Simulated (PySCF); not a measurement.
Isomers of C2H3NO2. Gas-phase values, no solvent. One relaxed conformer stands for each flexible species; it need not be the lowest. Strings in code marks are SMILES.

The HOMO from two functionals at the same geometries (PBE0-D4/def2-TZVP), both in PySCF: PBE-D3(BJ)/def2-TZVP and B3LYP-D3(BJ)/def2-TZVP. B3LYP has the VWN-RPA correlation part, as in Gaussian. 

```
species                                                    PBE-D3(BJ)/def2-TZVP (eV)  B3LYP-D3(BJ)/def2-TZVP (eV)
---------------------------------------------------------  -------------------------  ---------------------------
`NC(O)=C=O`                                                                    -4.88                        -5.99
`O=CNC=O` (O–C–N–C torsion 0°, C–N–C–O torsion 0°)                             -6.06                        -7.45
`[H]/N=C/OC=O` (N–C–O–C torsion 180°, C–O–C–O torsion 0°)                      -6.77                        -8.14
`N(/C=O)=C\O` (O–C–N–C torsion 34°, N–C–O–H torsion 2°)                        -6.16                        -7.58
```

Over these rows, drawn at random from the members with no instability flagged (it was tested for open shells, ions and some series alone), PBE minus B3LYP-D3(BJ): mean +1.32 eV, from +1.11 eV to +1.42 eV.
